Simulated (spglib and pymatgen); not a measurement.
Space group I4/mcm (No. 140); a = b = 5.689 Å, c = 10.871 Å, α = β = γ = 90.00°

```
atom  site  symmetry       x       y       z
----  ----  --------  ------  ------  ------
Sr      4a       422  0.0000  0.0000  0.2500
Cr      4d      m.mm  0.0000  0.5000  0.0000
F      16l       ..m  0.3245  0.1755  0.1260
```

Q: Expand the sites to the full conventional cell.

A: 24 atoms, in fractional coordinates:

| atom | x | y | z |
|---|---|---|---|
| Sr | 0.0000 | 0.0000 | 0.2500 |
| Sr | 0.0000 | 0.0000 | 0.7500 |
| Sr | 0.5000 | 0.5000 | 0.2500 |
| Sr | 0.5000 | 0.5000 | 0.7500 |
| Cr | 0.0000 | 0.5000 | 0.0000 |
| Cr | 0.0000 | 0.5000 | 0.5000 |
| Cr | 0.5000 | 0.0000 | 0.0000 |
| Cr | 0.5000 | 0.0000 | 0.5000 |
| F | 0.1755 | 0.3245 | 0.3740 |
| F | 0.1755 | 0.3245 | 0.6260 |
| F | 0.1755 | 0.6755 | 0.1260 |
| F | 0.1755 | 0.6755 | 0.8740 |
| F | 0.3245 | 0.1755 | 0.1260 |
| F | 0.3245 | 0.1755 | 0.8740 |
| F | 0.3245 | 0.8245 | 0.3740 |
| F | 0.3245 | 0.8245 | 0.6260 |
| F | 0.6755 | 0.1755 | 0.3740 |
| F | 0.6755 | 0.1755 | 0.6260 |
| F | 0.6755 | 0.8245 | 0.1260 |
| F | 0.6755 | 0.8245 | 0.8740 |
| F | 0.8245 | 0.3245 | 0.1260 |
| F | 0.8245 | 0.3245 | 0.8740 |
| F | 0.8245 | 0.6755 | 0.3740 |
| F | 0.8245 | 0.6755 | 0.6260 |

Structure: Materials Project mp-558281, relaxed with DFT. Worked out with spglib and pymatgen to 0.01 Å.
